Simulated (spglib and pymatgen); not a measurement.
Space group Pnma (No. 62); a = 7.825 Å, b = 4.164 Å, c = 10.310 Å, α = β = γ = 90.00°

```json
[
 {"atom": "Pr", "site": "4c", "symmetry": ".m.", "x": "0.2258", "y": "0.2500", "z": "0.3424"},
 {"atom": "Te", "site": "4c", "symmetry": ".m.", "x": "0.0909", "y": "0.2500", "z": "0.6491"},
 {"atom": "As", "site": "4c", "symmetry": ".m.", "x": "0.0899", "y": "0.2500", "z": "0.0382"}
]
```

Question: What layers does a cut along (010) meet, and what is the surface unit cell?

Answer: Surface mesh 7.825 Å × 10.310 Å, angle 90.0°, area 80.67 Å². The stacking repeats (up to a lateral shift) every 4.164 Å. Layers (atoms within 0.1 Å grouped), per mesh:

```csv
layer,height (Å),atoms,gap to next (Å)
1,0.00,As2 Pr2 Te2,2.08
2,2.08,As2 Pr2 Te2,2.08
```

The structure is the DFT-relaxed one (GGA, GGA+U or r2SCAN) of Materials Project entry mp-1209288. (spglib and pymatgen; tolerance 0.01 Å.)
